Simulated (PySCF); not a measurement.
Gas-phase reaction: 4 SiH₂Cl + SiH₂F₂ → 2 SiHCl₂ + 3 SiH₂ + 2 HF

Computed with PySCF and rigid-rotor harmonic-oscillator thermochemistry at 1 bar. † marks an energy on the PBE0/def2-TZVP geometry and frequencies; other levels use their own. Open shells (unrestricted): SiH₂Cl (multiplicity 2), SiHCl₂ (multiplicity 2); the rest are closed-shell singlets. SiH₂Cl, SiHCl₂: computed as isolated molecules; such fragments, hydroxides, amides, oligomers or adducts are transient or little studied in the gas.

```
level               ΔH°(298 K), kJ
------------------  --------------
BLYP/def2-TZVP†                  …
M06-2X/def2-TZVP†              657
PBE/def2-SVP                     …
PBE/def2-TZVP†                 643
PBE0/def2-QZVP†                  …
r2SCAN/def2-TZVP†              727
LDA/def2-TZVP†                   …
ωB97X-V/def2-TZVP†             668
```

Problem. Complete the blanks.

Solution. 
- BLYP/def2-TZVP†, ΔH°(298 K), kJ: 609
- PBE/def2-SVP, ΔH°(298 K), kJ: 650
- PBE0/def2-QZVP†, ΔH°(298 K), kJ: 662
- LDA/def2-TZVP†, ΔH°(298 K), kJ: 686
